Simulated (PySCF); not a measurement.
Na₃, SMILES [Na][Na][Na] (connectivity only; charge and spin as stated), neutral, multiplicity 2. Atoms are numbered in the order given.

```xyz
3

Na     0.0000    -2.2341     0.7717
Na     0.0000     2.2341     0.7717
Na     0.0000     0.0000    -1.5434
```
Charge 0, spin multiplicity 2.

Coordinates come from a B3LYP-D3(BJ)/def2-TZVP optimisation.

Computed with PBE/def2-TZVPD run with PySCF.

```json
{
 "total_energy": "-486.52347 hartree",
 "point_group": "C2v",
 "α spin, highest occupied and lowest empty level": "-2.61 and -1.93 eV",
 "β spin, highest occupied and lowest empty level": "-3.49 and -2.06 eV",
 "dipole_moment": "0.15 D",
 "quadrupole, principal values (traceless, Buckingham form, about the centre of nuclear charge)": "-5.81, -4.03, 9.83 D·Å",
 "mean_static_polarisability": "412.5 bohr³ (61.12 Å³)",
 "polarisability_principal_values": "262.7, 343.4, 631.2 bohr³",
 "⟨S²⟩": "0.763 (pure state 0.75)"
}
```
